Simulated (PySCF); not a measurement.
Gas-phase reaction: 2 SnH4 + 2 F ⇌ 2 SnH3F + H2

Energies from PySCF, thermal terms from the rigid-rotor harmonic-oscillator model, ideal gas at 1 bar. † marks an energy on the PBE0/def2-TZVP geometry and frequencies. MP2 freezes the core. Open shells (unrestricted): F (multiplicity 2); the rest are closed-shell singlets. Spin-orbit splitting is ignored; it lowers the true energy and changes the entropy of F. Sn: scalar-relativistic def2 core potential, no spin-orbit coupling. SnH3F: computed as isolated molecules; such fragments, hydroxides, amides, oligomers or adducts are transient or little studied in the gas. MP2 isn't extrapolated to the basis-set limit.

PBE/def2-TZVP† gives ΔH°(298 K) = -807 kJ.

### Question
What do ωB97M-V/def2-TZVP†, MP2/def2-TZVPP†, r2SCAN/def2-TZVP† give?

### Answer
ωB97M-V/def2-TZVP†: -771 kJ; MP2/def2-TZVPP†: -810 kJ; r2SCAN/def2-TZVP†: -780 kJ. For scale, ΔH°(298 K) is -807 kJ at this level, -771 kJ at ωB97M-V/def2-TZVP†, and runs from -910 to -512 kJ over the 18 levels computed.
